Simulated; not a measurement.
Input file for the program: R-CCSD(T)/cc-pVTZ on C4H8 (SMILES C/C=C/C).

Input for the program:
```yaml
crystal:
  periodic: [false, false, false]
  atoms:
    - {symbol: C, position_ang: [1.93453245, -0.07119682, -0.23181248]}
    - {symbol: C, position_ang: [0.57006404, -0.06928362, 0.38221735]}
    - {symbol: C, position_ang: [-0.57007122, 0.06909150, -0.28498011]}
    - {symbol: C, position_ang: [-1.93453138, 0.07124801, 0.32906432]}
    - {symbol: H, position_ang: [1.88408616, 0.05684345, -1.31418604]}
    - {symbol: H, position_ang: [2.46059781, -1.00784353, -0.02443032]}
    - {symbol: H, position_ang: [2.55377986, 0.73276859, 0.17713393]}
    - {symbol: H, position_ang: [0.52883027, -0.19225396, 1.46269173]}
    - {symbol: H, position_ang: [-0.52882740, 0.19209537, -1.36545050]}
    - {symbol: H, position_ang: [-2.55387161, -0.73265917, -0.07985029]}
    - {symbol: H, position_ang: [-2.46049089, 1.00794968, 0.12164906]}
    - {symbol: H, position_ang: [-1.88409810, -0.05675949, 1.41144245]}
basis:
  gaussian:
    orbitals: cc-pVTZ
magnetization: {spin_polarized: false}
correlation: {method: ccsd_t, electrons: outside_noble_gas}
scf: {lower_state_search: off}
```

The head of its log:

```
WARN dft: RAYON_NUM_THREADS=2 ignored (pool sized by the plan → 2); use --threads N
Functional definition: HF
these checks for a lower state are left out or cut short: stability, starts, cluster_reference, orbital_swaps, neighbouring_geometries, increment
integrals: 1.25 GiB planned
1298 factors; integrals over basis functions are off by at most 1.2e-3 eV
mean field: 0.65 GiB planned
mean field evaluation 1: about -4246.4013 eV, gradient 3.3e1 eV
mean field evaluation 2: about -4246.4015 eV, gradient 3.3e1 eV
mean field evaluation 4: about -4249.5040 eV, gradient 3.2e0 eV
mean field evaluation 8: about -4249.5425 eV, gradient 1.5e-1 eV
mean field -4249.54262672 eV, -156.1678110886 hartree, gradient 2.4e-6 eV, S^2 0.000000; 0 other end points of the search recorded, 0 dependent functions left out
4 core orbitals not correlated
reference -4249.54262672 eV, -156.1678110886 hartree; 12, 12 occupied and 216, 216 virtual orbitals, 1298 factors
```

Task: Give the final energy of this run.

Result: -156.9254 hartree (reference determinant -156.1678, T1 diagnostic 0.010).
